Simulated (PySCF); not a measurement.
Gas-phase reaction: H3SiPH2 = PH3 + Si + H2

Method: PySCF energies plus ideal-gas RRHO corrections (1 bar). † marks an energy on the PBE0/def2-TZVP geometry and frequencies; other levels use their own. MP2 freezes the core. Open shells (unrestricted): Si (multiplicity 3, electronic degeneracy 9); the rest are closed-shell singlets. Spin-orbit splitting is ignored; it lowers the true energy and changes the entropy of Si. MP2 isn't extrapolated to the basis-set limit; its ΔH°(298 K) is 402.1 kJ in def2-SVP and 425.1 kJ in def2-TZVPP. The harmonic model lacks anharmonicity and excited electronic states, which grow with temperature; levels with a mode under 35 cm⁻¹ are left out. Internal rotation in H3SiPH2 is treated as a harmonic vibration of one conformer, which makes the entropy rough.

| level | ΔE electronic, kJ | ΔH°(298 K), kJ | ΔS°(298 K), J/K | ΔG°(2000 K), kJ |
|---|---|---|---|---|
| BLYP/def2-TZVP† | 406 | 395 | 230 | -59 |
| HF/def2-TZVP† | 344 | 334 | 230 | -121 |
| MP2/def2-TZVPP† | 435 | 425 | 230 | -29 |
| PBE/def2-SVP | 446 | 436 | 229 | -17 |
| PBE0/def2-SVP† | 448 | 438 | 230 | -17 |
| ωB97M-V/def2-TZVP† | 445 | 435 | 230 | -19 |
ΔH° is lowest at HF/def2-TZVP† and highest at PBE0/def2-SVP†. No reference value is set beside these.
